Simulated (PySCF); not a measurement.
Gas-phase reaction: 3 SiH + 3 H = c-Si₃H₆

Computed with PySCF and rigid-rotor harmonic-oscillator thermochemistry at 1 bar. † marks an energy on the PBE0/def2-TZVP geometry and frequencies. MP2 and CCSD(T) freeze the core. Open shells (unrestricted): SiH (multiplicity 2, electronic degeneracy 4), H (multiplicity 2); the rest are closed-shell singlets. Spin-orbit splitting is ignored; it lowers the true energy and changes the entropy of SiH. c-Si₃H₆: computed as isolated molecules; such fragments, hydroxides, amides, oligomers or adducts are transient or little studied in the gas. MP2 isn't extrapolated to the basis-set limit; its ΔH°(298 K) is -1417.2 kJ in def2-SVP and -1490.7 kJ in def2-TZVPP. CCSD(T) isn't extrapolated to the basis-set limit; its ΔH°(298 K) is -1405.2 kJ in def2-SVP and -1472.5 kJ in def2-TZVPP. The harmonic model lacks anharmonicity and excited electronic states, which grow with temperature; levels with a mode under 35 cm⁻¹ are left out.

ΔH° and ΔS° at 298 K: CCSD(T)/def2-SVP† -1405 kJ, -632 J/K; HF/def2-TZVP† -1148 kJ, -632 J/K; M06-2X/def2-TZVP† -1485 kJ, -632 J/K; MP2/def2-SVP† -1417 kJ, -632 J/K.

**Question.** With the heat capacities included, give log10 K (1 bar) at 600, 800, 1200, 1400, 1600 K from CCSD(T)/def2-SVP†, HF/def2-TZVP†, M06-2X/def2-TZVP†, MP2/def2-SVP†.

**Answer.** 
```
T (K)  CCSD(T)/def2-SVP†  HF/def2-TZVP†  M06-2X/def2-TZVP†  MP2/def2-SVP†
-----  -----------------  -------------  -----------------  -------------
600                 89.0           66.7               95.9           90.1
800                 58.3           41.5               63.5           59.1
1200                27.6           16.4               31.0           28.1
1400                18.9            9.3               21.8           19.3
1600                12.3            3.9               14.9           12.7
```
